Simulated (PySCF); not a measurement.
Gas-phase reaction: 3 CF₂ = CF + C₂F₅

Computed with PySCF and rigid-rotor harmonic-oscillator thermochemistry at 1 bar. † marks an energy on the PBE0/def2-TZVP geometry and frequencies; other levels use their own. MP2 freezes the core. 6-31G* has spherical d functions here. Open shells (unrestricted): CF (multiplicity 2, electronic degeneracy 4), C₂F₅ (multiplicity 2); the rest are closed-shell singlets. Spin-orbit splitting is ignored; it lowers the true energy and changes the entropy of CF. C₂F₅: computed as isolated molecules; such fragments, hydroxides, amides, oligomers or adducts are transient or little studied in the gas. MP2 isn't extrapolated to the basis-set limit; its ΔH°(298 K) is -116.3 kJ in def2-SVP and -88.8 kJ in def2-TZVPP. The harmonic model lacks anharmonicity and excited electronic states, which grow with temperature; levels with a mode under 35 cm⁻¹ are left out. Internal rotation in C₂F₅ is treated as a harmonic vibration of one conformer, which makes the entropy rough.

| level | ΔE electronic, kJ | ΔH°(298 K), kJ | ΔS°(298 K), J/K | ΔG°(1800 K), kJ |
|---|---|---|---|---|
| BLYP/def2-TZVP† | -58 | -44 | -168 | 235 |
| HF/6-31G* | -185 | -170 | -171 | 115 |
| M06-2X/def2-TZVP† | -103 | -89 | -168 | 190 |
| MP2/def2-TZVPP† | -103 | -89 | -168 | 191 |
| PBE/def2-SVP | -131 | -118 | -166 | 157 |
ΔH° is lowest at HF/6-31G* and highest at BLYP/def2-TZVP†. No reference value is set beside these.
